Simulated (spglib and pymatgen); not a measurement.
```
CrPSe3
1.0
    3.17742    -5.49420     0.00000
    3.17742     5.49420     0.00000
   -2.10883     0.00000     6.68719
Cr P Se
2 2 6
Direct
  0.33270   0.66730   0.00000
  0.66730   0.33270   0.00000
  0.05667   0.05667   0.16830
  0.94333   0.94333   0.83170
  0.71163   0.71163   0.22941
  0.28837   0.28837   0.77059
  0.44033   0.07621   0.22877
  0.55967   0.92379   0.77123
  0.92379   0.55967   0.77123
  0.07621   0.44033   0.22877
```

Problem. Compute the reciprocal basis b1, b2, b3 (a_i·b_j = 2π δ_ij).

Solution. rows in 1/Å:
```
 0.9887  -0.5718   0.3118
 0.9887   0.5718   0.3118
 0.0000   0.0000   0.9396
```

Zone volume 1.062 Å⁻³.

Problem. Reduce the Γ-centred 8×8×7 Monkhorst–Pack mesh by symmetry and time reversal: how many points are left?

Solution. 129 of 448.

Structure: Materials Project mp-1101069, relaxed with DFT. (spglib and pymatgen; tolerance 0.01 Å.)
